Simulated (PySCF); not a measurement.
Gas-phase reaction: SiH₃ + 2 F = SiHF₂ + 2 H

Energies from PySCF, thermal terms from the rigid-rotor harmonic-oscillator model, ideal gas at 1 bar. † marks an energy on the PBE0/def2-TZVP geometry and frequencies; other levels use their own. CCSD(T) freezes the core. 6-31G* has spherical d functions here. Open shells (unrestricted): SiH₃ (multiplicity 2), F (multiplicity 2, electronic degeneracy 6), SiHF₂ (multiplicity 2), H (multiplicity 2). Spin-orbit splitting is ignored; it lowers the true energy and changes the entropy of F. B3LYP is the form with VWN-RPA correlation. SiHF₂: computed as isolated molecules; such fragments, hydroxides, amides, oligomers or adducts are transient or little studied in the gas. CCSD(T) isn't extrapolated to the basis-set limit; its ΔH°(298 K) is -410.5 kJ in def2-SVP and -476.3 kJ in def2-TZVPP. The harmonic model lacks anharmonicity and excited electronic states, which grow with temperature; levels with a mode under 35 cm⁻¹ are left out.

ΔH° and ΔS° at 298 K: B3LYP/6-31G* -459 kJ, -36 J/K; CCSD(T)/def2-TZVPP† -476 kJ, -37 J/K; M06-2X/def2-TZVP† -514 kJ, -37 J/K; PBE0/def2-SVP† -451 kJ, -37 J/K; ωB97X-V/def2-TZVP† -494 kJ, -37 J/K.

Problem. With the heat capacities included, give log10 K (1 bar) at 500, 1400, 1600, 1800, 2500 K from B3LYP/6-31G*, CCSD(T)/def2-TZVPP†, M06-2X/def2-TZVP†, PBE0/def2-SVP†, ωB97X-V/def2-TZVP†.

Solution. 
```
T (K)  B3LYP/6-31G*  CCSD(T)/def2-TZVPP†  M06-2X/def2-TZVP†  PBE0/def2-SVP†  ωB97X-V/def2-TZVP†
-----  ------------  -------------------  -----------------  --------------  ------------------
500            46.1                 47.9               51.8            45.3                49.7
1400           15.7                 16.3               17.7            15.4                17.0
1600           13.6                 14.1               15.4            13.3                14.7
1800           12.0                 12.5               13.5            11.7                13.0
2500            8.4                  8.7                9.5             8.2                 9.1
```
